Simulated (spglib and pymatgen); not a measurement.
LuTlSe2: one structure

```
LuTlSe2
1.0
    2.03955     1.17753     7.73832
   -2.03955     1.17753     7.73832
    0.00000    -2.35506     7.73832
Lu Tl Se
1 1 2
Direct
  0.00000   0.00000   0.00000
  0.50000   0.50000   0.50000
  0.73314   0.73314   0.73314
  0.26686   0.26686   0.26686
```

**Question.** Give the reciprocal lattice vectors (with 2π) and the volume of the Brillouin zone.

**Answer.** rows in 1/Å:
```
 1.5403   0.8893   0.2707
-1.5403   0.8893   0.2707
 0.0000  -1.7786   0.2707
```

Zone volume 2.225 Å⁻³.

**Question.** Reduce the Γ-centred 12×12×12 Monkhorst–Pack mesh by symmetry and time reversal: how many points are left?

**Answer.** 189 of 1728.

**Question.** Give a standard band path and its points in this reciprocal basis.

**Answer.** One answer among several that fit: the path of Hinuma et al. (seekpath, lattice type hR1): Γ–T, T–H_2, H_0–L, L–Γ, Γ–S_0, S_2–F, F–Γ.

| point | k1 | k2 | k3 |
|---|---|---|---|
| Γ | 0.0000 | 0.0000 | 0.0000 |
| T | 0.5000 | 0.5000 | 0.5000 |
| H_2 | 0.8179 | 0.1821 | 0.5000 |
| H_0 | 0.5000 | -0.1821 | 0.1821 |
| L | 0.5000 | 0.0000 | 0.0000 |
| S_0 | 0.3411 | -0.3411 | 0.0000 |
| S_2 | 0.6589 | 0.0000 | 0.3411 |
| F | 0.5000 | 0.0000 | 0.5000 |

Coordinates from mp-1001611 of the Materials Project (computed, not measured). (spglib and pymatgen; tolerance 0.01 Å.)
